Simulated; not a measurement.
The compound is TiSe2 (1H sheet).

The cell holds 3 atoms: 1 Ti and 2 Se. Cell: a = 3.493 Å, b = 3.493 Å, c = 30.368 Å, α = 90.0°, β = 90.0°, γ = 120.0°. Vacuum lies along c.

```
Ti Se
1.0
    -3.02516    1.74658    0.00000
     0.00000   -3.49316    0.00000
     0.00000    0.00000   30.36808
Ti Se
1 2
Direct
  0.00000 0.00000 0.31210
  0.33333 0.66667 0.36540
  0.33333 0.66667 0.25879
```

The structure was relaxed with PBE. The structure was generated from a model, not taken from a measurement. The runs that relaxed it are not among those shown. The program's search for lower electronic states was switched off, so nothing shows that the state found is the lowest. PAW set soft_2, made with PBE.

A constrained-RPA run (non-magnetic PBE; Ti d, bands c1 to c5, 6×6×1 mesh, medium accuracy) builds 5 functions on bands 3.4 eV wide, with 0.0 electrons in the window. The bare on-site interaction is 12.2 eV and the bare J 0.38 eV.

Q: What U and J survive the screening?

On the Ti d shell, U = 2.01 eV (16 % of the bare value), U′ = 1.46 eV, J = 0.25 eV.

The parent state is non-magnetic and the interaction static (zero frequency); U depends on the window and the orbitals, so it belongs to this model alone.

Cost of the run (SCF and constrained RPA, PBE, TiSe2, 3 atoms, k-mesh 9×9×1, cutoff 420 eV, screening k-mesh 6×6×1): 2.9 min of wall time on 8 threads of Arm Neoverse V1, shared host.

[Paths, hosts, dates, memory and timing lines, banners, echoed tables and standing remarks are left out of the program output.]

[Logs are printed without paths, hosts, clocks, repeated set-up lines and the standing remarks that a program may print on its own settings, such as how far it seeks lower states.]

[Runs of the session that timed out or met a known fault of the program may be left out.]

[Hosts, paths, dates, database ids (printed as entryN), source tags and the programs' standing remarks are cut or masked in the printed files.]
